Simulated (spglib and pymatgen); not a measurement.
PrSiNi in I4₁md

Space group I4₁md (No. 109); a = b = 4.140 Å, c = 13.846 Å, α = β = γ = 90.00°

```csv
atom,site,symmetry,x,y,z
Pr,4a,2mm.,0.0000,0.0000,0.8295
Si,4a,2mm.,0.0000,0.0000,0.2490
Ni,4a,2mm.,0.0000,0.0000,0.4185
```

Problem. Decompose the zone-centre vibrations into irreducible representations and say which are IR or Raman active.

Solution. Point group 4mm, 6 atoms in the primitive cell, 18 modes. Γ = 3A1 + 3B1 + 6E. Acoustic: A1 + E. IR active: 2A1 + 5E. Raman active: 2A1 + 3B1 + 5E. Silent: none. (Labels as in phonopy's character tables, standard setting.)

Structure: Materials Project mp-1206335, relaxed with DFT. By spglib and pymatgen, symprec 0.01 Å.
